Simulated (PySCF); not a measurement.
Gas-phase reaction: B + F + H2 → BH2F

Computed with PySCF (xtb for GFN2) and rigid-rotor harmonic-oscillator thermochemistry at 1 bar. † marks an energy on the PBE0/def2-TZVP geometry and frequencies; other levels use their own. CCSD(T) freezes the core. 6-31G* has spherical d functions here. Open shells (unrestricted): B (multiplicity 2), F (multiplicity 2); the rest are closed-shell singlets. GFN2 has no spin-polarisation term. Spin-orbit splitting is ignored; it lowers the true energy and changes the entropy of B, F. BH2F: computed as isolated molecules; such fragments, hydroxides, amides, oligomers or adducts are transient or little studied in the gas. CCSD(T) isn't extrapolated to the basis-set limit.

```tsv
level	ΔH°(298 K), kJ
CCSD(T)/def2-SVP†	[?]
GFN2-xTB	-1211
HF/6-31G*	-783
HF/def2-TZVP†	-773
PBE/def2-SVP	[?]
PBE0/def2-QZVP†	-971
PBE0/def2-TZVP	[?]
r2SCAN/def2-TZVP†	[?]
ωB97X-V/def2-TZVP†	-968
```

### Question
Some entries are withheld; supply them.

### Answer

- CCSD(T)/def2-SVP†, ΔH°(298 K), kJ: -931
- PBE/def2-SVP, ΔH°(298 K), kJ: -1020
- PBE0/def2-TZVP, ΔH°(298 K), kJ: -970
- r2SCAN/def2-TZVP†, ΔH°(298 K), kJ: -973
